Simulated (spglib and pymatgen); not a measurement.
## Eu$_{2}$ReO$_{5}$ in P4/n

Space group P4/n, origin choice 1 (No. 85); a = 8.780 Å, b = 8.780 Å, c = 5.980 Å, α = 90.00°, β = 90.00°, γ = 90.00°

```csv
atom,site,symmetry,x,y,z
Eu,8g,1,0.3601,0.3535,0.2484
Re,2c,4..,0.5000,0.0000,0.4523
Re,2c,4..,0.0000,0.5000,0.1455
O,2b,-4..,0.5000,0.5000,0.5000
O,2a,-4..,0.0000,0.0000,0.0000
O,8g,1,0.0890,0.3071,0.0921
O,8g,1,0.3070,0.0884,0.3931
```

The cell is strained by -2 % along [110]; perpendicular directions and fractional coordinates are kept.

### Question
Which space group has the crystal after this change?

### Answer
Monoclinic, point group 2/m (order 4, from 8), Pearson symbol mP32. Sites in one of the equivalent settings:

Space group P2/c (No. 13); a = 8.6923 Å, b = 5.9803 Å, c = 12.1679 Å, α = γ = 90.00°, β = 134.42°

```tsv
atom	site	symmetry	x	y	z
Eu	4g	1	0.2864	0.2484	0.8899
Eu	4g	1	0.0066	0.2484	0.3965
Re	2f	2	0.5000	0.5477	0.2500
Re	2f	2	0.5000	0.1455	0.2500
O	2e	2	0.0000	0.5000	0.2500
O	2e	2	0.0000	0.0000	0.2500
O	4g	1	0.3960	0.0921	0.3390
O	4g	1	0.2181	0.0921	0.0571
O	4g	1	0.2185	0.6069	0.1616
O	4g	1	0.3954	0.6069	0.0570
```

The structure is the DFT-relaxed one (GGA, GGA+U or r2SCAN) of Materials Project entry mp-20209. (spglib and pymatgen; tolerance 0.01 Å.)
